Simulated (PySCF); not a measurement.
Members of the series SiXY, Y = methyl; each row names its spin state. All species are isolated molecules in the gas phase. One relaxed conformer stands for each flexible species; it need not be the lowest. Strings in code marks are SMILES.

The HOMO–LUMO gap from two functionals at the same geometries (B3LYP-D3(BJ)/def2-TZVP), both in PySCF: PBE-D3(BJ)/def2-TZVP and B3LYP-D3(BJ)/def2-TZVP. B3LYP has the VWN-RPA correlation part, as in Gaussian. 

```csv
species,B3LYP-D3(BJ)/def2-TZVP (eV)
"X = fluoro, multiplicity 1 (`F[Si]C` (lower singlet))",4.11
"X = hydroxy, multiplicity 1 (`C[Si]O` (lower singlet; C–Si–O–H torsion 0°))",4.33
"X = amino, multiplicity 1 (`C[Si]N` (lower singlet))",4.62
"X = silyl, multiplicity 1 (`[Si](C)[SiH3]` (lower singlet))",2.91
"X = cyano, multiplicity 1 (`C[Si]C#N` (lower singlet))",3.50
"X = boryl, multiplicity 1 (`B[Si]C` (singlet; the order of the spin states depends on the level))",3.26
"X = ethynyl, multiplicity 1 (`C[Si]C#C` (lower singlet))",3.36
"X = mercapto, multiplicity 1 (`C[Si]S` (lower singlet; C–Si–S–H torsion 0°))",4.07
"X = isocyano, multiplicity 1 (`[C-]#[N+][Si]C` (lower singlet))",3.71
"X = H, multiplicity 1 (`C[SiH]` (lower singlet))",3.40
```

Problem. What does PBE-D3(BJ)/def2-TZVP give for each?

Solution. 
- X = fluoro, multiplicity 1 (`F[Si]C` (lower singlet)): 2.52
- X = hydroxy, multiplicity 1 (`C[Si]O` (lower singlet; C–Si–O–H torsion 0°)): 2.79
- X = amino, multiplicity 1 (`C[Si]N` (lower singlet)): 3.08
- X = silyl, multiplicity 1 (`[Si](C)[SiH3]` (lower singlet)): 1.44
- X = cyano, multiplicity 1 (`C[Si]C#N` (lower singlet)): 1.94
- X = boryl, multiplicity 1 (`B[Si]C` (singlet; the order of the spin states depends on the level)): 1.78
- X = ethynyl, multiplicity 1 (`C[Si]C#C` (lower singlet)): 1.85
- X = mercapto, multiplicity 1 (`C[Si]S` (lower singlet; C–Si–S–H torsion 0°)): 2.57
- X = isocyano, multiplicity 1 (`[C-]#[N+][Si]C` (lower singlet)): 2.15
- X = H, multiplicity 1 (`C[SiH]` (lower singlet)): 1.84
Over these rows, drawn at random from the members with no instability flagged (it was tested for open shells, ions and some series alone), PBE minus B3LYP-D3(BJ): mean -1.53 eV, from -1.59 eV to -1.47 eV.
